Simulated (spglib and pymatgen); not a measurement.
Space group P-62m (No. 189); a = 7.704 Å, b = 7.704 Å, c = 3.587 Å, α = 90.00°, β = 90.00°, γ = 120.00°

| atom | site | symmetry | x | y | z |
|---|---|---|---|---|---|
| Hf | 3g | m2m | 0.7600 | 0.7600 | 0.5000 |
| Hf | 3f | m2m | 0.0000 | 0.6040 | 0.0000 |
| Fe | 1a | -62m | 0.0000 | 0.0000 | 0.0000 |
| Sb | 2d | -6.. | 0.3333 | 0.6667 | 0.5000 |

### Question
Compute the powder pattern for Cu Kα radiation (λ = 1.54184 Å).

### Answer
Simulated powder pattern, Cu Kα, λ = 1.54184 Å (kinematic, ideal powder, no thermal factors, no anomalous dispersion; the 30 strongest lines at most, above 1 %, up to 2θ = 90°):

| 2θ (°) | I/Imax (%) | hkl |
|---|---|---|
| 28.25 | 4.2 | (1 0 -1 1) |
| 34.16 | 100 | (1 1 -2 1) |
| 35.60 | 68 | (2 1 -3 0) |
| 36.79 | 54 | (2 0 -2 1) |
| 40.56 | 28 | (3 0 -3 0) |
| 43.89 | 25 | (2 1 -3 1) |
| 47.19 | 4.2 | (2 2 -4 0) |
| 49.24 | 7.4 | (3 1 -4 0) |
| 50.92 | 17 | (0002) |
| 55.06 | 2.5 | (4 0 -4 0) |
| 55.91 | 18 | (3 1 -4 1) |
| 60.48 | 4.1 | (3 2 -5 0) |
| 61.29 | 7.6 | (4 0 -4 1) |
| 63.67 | 26 | (2 1 -3 2) |
| 63.94 | 4.9 | (4 1 -5 0) |
| 66.40 | 24 | (3 2 -5 1) |
| 67.04 | 13 | (3 0 -3 2) |
| 69.70 | 13 | (4 1 -5 1) |
| 70.58 | 6.2 | (5 0 -5 0) |
| 71.94 | 2.4 | (2 2 -4 2) |
| 73.54 | 4.6 | (3 1 -4 2) |
| 73.80 | 3.7 | (3 3 -6 0) |
| 75.38 | 5.6 | (4 2 -6 0) |
| 76.11 | 3.0 | (5 0 -5 1) |
| 80.08 | 2.6 | (5 1 -6 0) |
| 80.79 | 7.1 | (4 2 -6 1) |
| 82.93 | 3.4 | (3 2 -5 2) |
| 84.93 | 8.0 | (1 1 -2 3) |
| 86.00 | 4.4 | (4 1 -5 2) |
| 86.47 | 4.9 | (2 0 -2 3) |

Coordinates from mp-1206135 of the Materials Project (computed, not measured). Analysis: spglib and pymatgen, 0.01 Å.
